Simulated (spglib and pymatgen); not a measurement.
# Tb$_{2}$Co$_{7}$B$_{3}$ in P6/mmm

Space group P6/mmm (No. 191); a = b = 5.0375 Å, c = 12.7258 Å, α = β = 90.00°, γ = 120.00°

```json
[
 {"atom": "Tb", "site": "1a", "symmetry": "6/mmm", "x": "0.0000", "y": "0.0000", "z": "0.0000"},
 {"atom": "Tb", "site": "1b", "symmetry": "6/mmm", "x": "0.0000", "y": "0.0000", "z": "0.5000"},
 {"atom": "Tb", "site": "2e", "symmetry": "6mm", "x": "0.0000", "y": "0.0000", "z": "0.2612"},
 {"atom": "Co", "site": "2c", "symmetry": "-6m2", "x": "0.3333", "y": "0.6667", "z": "0.0000"},
 {"atom": "Co", "site": "6i", "symmetry": "2mm", "x": "0.5000", "y": "0.5000", "z": "0.1550"},
 {"atom": "Co", "site": "6i", "symmetry": "2mm", "x": "0.5000", "y": "0.5000", "z": "0.3843"},
 {"atom": "B", "site": "2d", "symmetry": "-6m2", "x": "0.3333", "y": "0.6667", "z": "0.5000"},
 {"atom": "B", "site": "4h", "symmetry": "3m.", "x": "0.3333", "y": "0.6667", "z": "0.2682"}
]
```

The cell is strained by -3 % along [110]; perpendicular directions and fractional coordinates are kept.

Question: Give the symmetry of the changed crystal and its independent sites.

Answer: Orthorhombic, point group mmm (order 8, from 24), Pearson symbol oS48. Sites in one of the equivalent settings:

Space group Cmmm (No. 65); a = 4.8864 Å, b = 8.7252 Å, c = 12.7258 Å, α = 90.00°, β = 90.00°, γ = 90.00°

```
atom  site  symmetry       x       y       z
----  ----  --------  ------  ------  ------
Tb      2a       mmm  0.0000  0.0000  0.0000
Tb      2d       mmm  0.5000  0.5000  0.5000
Tb      4k       mm2  0.0000  0.0000  0.2612
Co      4i       m2m  0.0000  0.3333  0.0000
Co      4l       mm2  0.0000  0.5000  0.1550
Co      8m       ..2  0.2500  0.2500  0.1550
Co      4l       mm2  0.0000  0.5000  0.3843
Co      8m       ..2  0.2500  0.2500  0.3843
B       4j       m2m  0.5000  0.1667  0.5000
B       8n       m..  0.0000  0.3333  0.2682
```

Coordinates from mp-1191177 of the Materials Project (computed, not measured). Analysis: spglib and pymatgen, 0.01 Å.
